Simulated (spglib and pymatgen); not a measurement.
# RbGa2Au3 structure problem

```yaml
crystal:
  lattice:
    - [13.63553, 0.00000, 0.00000]
    - [0.00000, 5.69350, 0.00000]
    - [0.00000, 0.00000, 7.19478]
  atoms:
    - { symbol: Rb, position: [0.07341, 0.25000, 0.10023] }
    - { symbol: Rb, position: [0.92659, 0.75000, 0.89977] }
    - { symbol: Rb, position: [0.42659, 0.75000, 0.60023] }
    - { symbol: Rb, position: [0.57341, 0.25000, 0.39977] }
    - { symbol: Ga, position: [0.65475, 0.99803, 0.89520] }
    - { symbol: Ga, position: [0.34525, 0.00197, 0.10480] }
    - { symbol: Ga, position: [0.84525, 0.00197, 0.39520] }
    - { symbol: Ga, position: [0.15475, 0.99803, 0.60480] }
    - { symbol: Ga, position: [0.15475, 0.50197, 0.60480] }
    - { symbol: Ga, position: [0.84525, 0.49803, 0.39520] }
    - { symbol: Ga, position: [0.34525, 0.49803, 0.10480] }
    - { symbol: Ga, position: [0.65475, 0.50197, 0.89520] }
    - { symbol: Au, position: [0.78485, 0.25000, 0.10963] }
    - { symbol: Au, position: [0.21515, 0.75000, 0.89037] }
    - { symbol: Au, position: [0.71515, 0.75000, 0.60963] }
    - { symbol: Au, position: [0.28485, 0.25000, 0.39037] }
    - { symbol: Au, position: [0.78937, 0.25000, 0.69921] }
    - { symbol: Au, position: [0.21063, 0.75000, 0.30079] }
    - { symbol: Au, position: [0.71063, 0.75000, 0.19921] }
    - { symbol: Au, position: [0.28937, 0.25000, 0.80079] }
    - { symbol: Au, position: [0.99330, 0.25000, 0.57915] }
    - { symbol: Au, position: [0.00670, 0.75000, 0.42085] }
    - { symbol: Au, position: [0.50670, 0.75000, 0.07915] }
    - { symbol: Au, position: [0.49330, 0.25000, 0.92085] }
```

Q: Give the reciprocal lattice vectors (with 2π) and the volume of the Brillouin zone.

A: rows in 1/Å:
```
0.4608  0.0000  0.0000
0.0000  1.1036  0.0000
0.0000  0.0000  0.8733
```

Zone volume 0.4441 Å⁻³.

Q: How many irreducible k-points remain of a Γ-centred 4×6×6 mesh, with time reversal?

A: 48 of 144.

Structure: Materials Project mp-1191301, relaxed with DFT. Analysis: spglib and pymatgen, 0.01 Å.
